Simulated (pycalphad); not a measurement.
# Effect of Ta content in Al-Ta

CALPHAD calculation (pycalphad, COST 507 light-alloy database (1999)), 1 atm. No gas phase is included, though pure Al would boil below 2986 K. The database dates from 1999; later assessments differ in places, in temperatures and in the compounds included. Phase fractions are per mole of atoms.

Task: One of these alloys has its liquidus at 2121 K, its solidus at 1820 K, and holds SIGMA 0.80, AL3TA2_L 0.20 at 700 K. Which?
A. Al-56.2Ta (at.%)
B. Al-14.05Ta (at.%)
C. Al-42.15Ta (at.%)
D. Al-84.3Ta (at.%)
E. Al-28.1Ta (at.%)

Result: A, Al-56.2Ta (at.%). The others: Al-14.05Ta (at.%), liquidus 1848, solidus 934; Al-28.1Ta (at.%), liquidus 1897, solidus 1827; Al-42.15Ta (at.%), liquidus 1832, solidus 1820; Al-84.3Ta (at.%), liquidus 2986, solidus 2270

Database names, with the compositions (at.%) that they take in these runs: AL3TA2_L: Al 60 Ta 40; SIGMA: Ta 57-73 Al 27-43.
